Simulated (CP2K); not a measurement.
Band structure of Li2MgZrO4 (P1, 8 atoms in the cell).

```yaml
crystal:
  lattice:
    - [5.43390, 0.00000, 0.00000]
    - [2.09048, 5.01569, 0.00000]
    - [-3.76219, -2.50785, 3.01395]
  atoms:
    - { symbol: Li, position: [0.51007, 0.49633, 0.00461] }
    - { symbol: Li, position: [0.73799, 0.24347, 0.48966] }
    - { symbol: Mg, position: [0.25383, 0.74174, 0.49903] }
    - { symbol: Zr, position: [0.99986, 0.99779, 0.00690] }
    - { symbol: O, position: [0.76415, 0.77397, 0.99969] }
    - { symbol: O, position: [0.22434, 0.22366, 0.99029] }
    - { symbol: O, position: [0.01402, 0.52385, 0.49907] }
    - { symbol: O, position: [0.49574, 0.99919, 0.51075] }
```

Method: LDA (Pade form), GPW, DZVP-MOLOPT-SR-GTH basis, GTH-PADE potentials (GTH_POTENTIALS) run with CP2K 2026.2.

Settings: CUTOFF = 1000 Ry; REL_CUTOFF = 40 Ry; SMEAR/METHOD = FERMI_DIRAC; ELECTRONIC_TEMPERATURE = 580.23 K; KPOINTS/SCHEME = MONKHORST-PACK 4 4 5; GAMMA_CENTERED = T; XC_FUNCTIONAL = PADE; Li/BASIS_SET = DZVP-MOLOPT-SR-GTH-q3; Li/POTENTIAL = GTH-PADE-q3; Mg/BASIS_SET = DZVP-MOLOPT-SR-GTH-q10; Mg/POTENTIAL = GTH-PADE-q10; Zr/BASIS_SET = DZVP-MOLOPT-SR-GTH-q12; Zr/POTENTIAL = GTH-PADE-q12; O/BASIS_SET = DZVP-MOLOPT-SR-GTH-q6.

The starting cell comes from a database of computed structures (which also holds hypothetical and non-ambient phases and stackings), without a prior relaxation at this level. Its atoms were displaced at random from the sites of space group no. 119. Values carry the incompleteness of an atom-centred basis.

**Question.** Predict the gap along the standard path and the places of the band edges.

**Answer.** The gap along the path is 3.00 eV, from P to Γ; the smallest direct gap on it is 3.16 eV. Another conduction valley lies within 0.1 eV, so the order of the valleys is not sure.

Levels in eV from the top of the valence band on the SCF mesh, bands 23 to 27:
```json
[
 {"point": "Γ", "23": "-1.28", "24": "-0.36", "25": "-0.36", "26": "-0.15", "27": "3.01"},
 {"point": "X", "23": "-0.84", "24": "-0.59", "25": "-0.50", "26": "0.00", "27": "5.52"},
 {"point": "Y", "23": "-0.88", "24": "-0.67", "25": "-0.62", "26": "-0.16", "27": "5.34"},
 {"point": "S", "23": "-1.46", "24": "-1.01", "25": "-0.53", "26": "-0.39", "27": "4.52"},
 {"point": "Z", "23": "-1.20", "24": "-0.98", "25": "-0.71", "26": "-0.43", "27": "3.07"},
 {"point": "S1", "23": "-1.46", "24": "-1.01", "25": "-0.53", "26": "-0.39", "27": "4.52"},
 {"point": "N", "23": "-1.28", "24": "-1.02", "25": "-0.63", "26": "-0.26", "27": "4.60"},
 {"point": "P", "23": "-0.75", "24": "-0.49", "25": "-0.47", "26": "0.01", "27": "5.40"},
 {"point": "Y1", "23": "-0.88", "24": "-0.67", "25": "-0.61", "26": "-0.16", "27": "5.34"}
]
```

Higher empty bands are left out: an atom-centred basis made for the valence describes them poorly.
